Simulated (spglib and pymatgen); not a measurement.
CsCrI$_{3}$: one structure

```cif
data_Cr4Cs4I12
_chemical_formula_sum 'Cs4 Cr4 I12'
_space_group_name_H-M_alt 'Pbcn'
_space_group_IT_number 60
_space_group_name_Hall '-P 2n 2ab'
_cell_length_a 8.28795
_cell_length_b 14.11247
_cell_length_c 7.04458
_cell_angle_alpha 90.000
_cell_angle_beta 90.000
_cell_angle_gamma 90.000
loop_
_atom_site_label
_atom_site_type_symbol
_atom_site_symmetry_multiplicity
_atom_site_Wyckoff_symbol
_atom_site_fract_x
_atom_site_fract_y
_atom_site_fract_z
_atom_site_occupancy
Cs1 Cs 4 c 0.00000 0.33380 0.25000 1
Cr1 Cr 4 a 0.00000 0.00000 0.00000 1
I1 I 8 d 0.24428 0.08279 0.21516 1
I2 I 4 c 0.00000 0.15607 0.75000 1
```

Task: List the strongest reflections for neutron radiation (λ = 1.5401 Å).

Result: Simulated powder pattern, neutron, λ = 1.5401 Å (kinematic, ideal powder, no thermal factors, coherent scattering alone; the 30 strongest lines at most, above 1 %, up to 2θ = 90°):

| 2θ (°) | d (Å) | I/Imax (%) | hkl |
|---|---|---|---|
| 12.37 | 7.147 | 13 | (110) |
| 25.26 | 3.522 | 25 | (002) |
| 27.97 | 3.187 | 100 | (221) |
| 28.26 | 3.155 | 43 | (041) |
| 35.75 | 2.508 | 32 | (222) |
| 35.99 | 2.493 | 20 | (042) |
| 43.63 | 2.072 | 20 | (400) |
| 44.23 | 2.046 | 38 | (260) |
| 46.21 | 1.962 | 33 | (223) |
| 46.40 | 1.955 | 14 | (043) |
| 51.09 | 1.786 | 14 | (402) |
| 51.61 | 1.769 | 26 | (262) |
| 51.86 | 1.761 | 11 | (004) |
| 52.80 | 1.732 | 28 | (441) |
| 53.49 | 1.711 | 16 | (081) |
| 57.80 | 1.593 | 18 | (442) |
| 65.58 | 1.422 | 16 | (443) |
| 66.18 | 1.410 | 9.8 | (083) |
| 70.04 | 1.342 | 14 | (404) |
| 70.48 | 1.335 | 26 | (264) |
| 70.69 | 1.331 | 20 | (621) |
| 71.41 | 1.319 | 21 | (481) |
| 71.85 | 1.313 | 15 | (2 10 1) |
| 71.96 | 1.311 | 11 | (225) |
| 76.12 | 1.249 | 14 | (2 10 2) |
| 80.56 | 1.191 | 15 | (660) |
| 81.98 | 1.174 | 14 | (623) |
| 82.67 | 1.166 | 15 | (483) |
| 83.09 | 1.161 | 9.8 | (2 10 3)+(415) |
| 86.07 | 1.128 | 12 | (662) |

Coordinates from mp-580597 of the Materials Project (computed, not measured). By spglib and pymatgen, symprec 0.01 Å.
